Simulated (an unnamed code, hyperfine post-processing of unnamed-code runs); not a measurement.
# Cs2NiO2: working out a paramagnetic 133Cs shift

A spin-polarised calculation (DFT, PBEsol+U, plane-wave PAW, default files (PAW set soft_2), collinear spin, scalar-relativistic; the unnamed code) with all Ni moments parallel (S = 1 each) puts a spin density ρ↑ − ρ↓ of -0.0461 e/Å³, counted along the moments, at one Cs nucleus (5 Ni through links of 97° (4) and 180° (1)). Take g = 2, spin-only moments and Θ = 0 K (a pure Curie law); γ/2π of 133Cs is 5.6234 MHz/T.

**Task.** Find the contact field, the hyperfine constant and the contact shift at 298 K and 400 K, supposing that the crystal is a paramagnet with these local moments at both.

1. A spin density ρ_s carries a moment density μB ρ_s, and the contact field is B_c = (2μ₀/3) μB ρ_s. For 1 e/Å³ that is 7.769 T, so B_c = -0.3582 T.

2. With H = A S·I summed over the ions, A = γB_c/(2πS) = 5.6234 × −0.3582 / 1 = -2.01 MHz.

3. In a field B0 the paramagnet reaches only a fraction of saturation, M/M_sat = g μB (S + 1) B0 / [3 k_B (T − Θ)]. At 298 K this is 3.0054e-03 per tesla, or 2.83 % at 9.4 T.

4. The shift is that fraction of B_c over B0, so B0 drops out: δ = -0.3582 × 3.0054e-03 × 10⁶ = -1080 ppm at 298 K.

5. At 400 K it scales by (298 − Θ)/(400 − Θ) = 0.745, to -802 ppm.

6. The sign says that the spin at the nucleus is opposite to the Ni moments, as where spin polarisation outweighs delocalisation. Over this level and the 1 other of the session's ladder with the same moment and an open gap (any hybrids aside), the field runs from -0.595 to -0.358 T. The flip reverses only 2 of the 4 nearest couplings; if all are alike and farther ones are small, Θ would be near -51 K, and at 298 K every shift would be 0.85 times the value at Θ = 0. Orbital and pseudocontact parts are not included.

Wall times in the study that this comes from, which may hold more runs than are used here (unnamed code, Cs2NiO2, 10 atoms, cutoff 420 eV), all on 4 threads of Arm Neoverse V2, shared host:

| run | level | k-mesh | runs | wall time |
| --- | --- | --- | --- | --- |
| relaxation of atoms and fields at the nuclei | PBEsol+U, spin-polarised | 3×5×5 | 1 | 47 s |
| SCF and fields at the nuclei | PBEsol+U, spin-polarised | 3×5×5 | 3 | 15 to 24 s each |
| SCF and fields at the nuclei | PBE0, spin-polarised | 2×4×4 | 1 | 3.6 min |
| SCF and fields at the nuclei (altered settings) | PBEsol+U+D4, spin-polarised | 3×5×5 | 1 | 18 s |

[Hosts, paths, dates, database ids (printed as entryN), source tags and the programs' standing remarks are cut or masked in the printed files.]
